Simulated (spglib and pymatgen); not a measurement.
Simulated powder pattern, Cu Kα1, λ = 1.54056 Å (kinematic, ideal powder, no thermal factors, no anomalous dispersion; the 14 strongest lines at most, above 1 %, up to 2θ = 90°):

```
2θ (°)  I/Imax (%)
------  ----------
13.40           68
22.42           18
29.54           95
30.40          100
40.44           29
40.97           39
41.10           26
43.53           83
51.87           25
53.49           33
60.91           15
61.31           39
63.26           22
78.17           17
```

### Question
To which candidate does the pattern belong?
A. Rb2MnF4, I4/mmm (No. 139), a = b = 4.2270 Å, c = 13.7994 Å, α = β = γ = 90.00°
B. KMnF3, I4/mcm (No. 140), a = b = 5.8759 Å, c = 8.4177 Å, α = β = γ = 90.00°
C. K2MnF4, I4/mmm (No. 139), a = b = 4.1545 Å, c = 13.2052 Å, α = β = γ = 90.00°
D. K3Mn2F7, I4/mmm (No. 139), a = b = 4.1740 Å, c = 21.4742 Å, α = β = γ = 90.00°

### Answer
C, K2MnF4, I4/mmm (No. 139), a = b = 4.1545 Å, c = 13.2052 Å, α = β = γ = 90.00°

Other candidates: KMnF3, DFT-relaxed, Materials Project mp-555359; K3Mn2F7, DFT-relaxed, Materials Project mp-554144; Rb2MnF4, DFT-relaxed, Materials Project mp-1206523.

Structure: Materials Project mp-557610, relaxed with DFT. (spglib and pymatgen; tolerance 0.01 Å.)
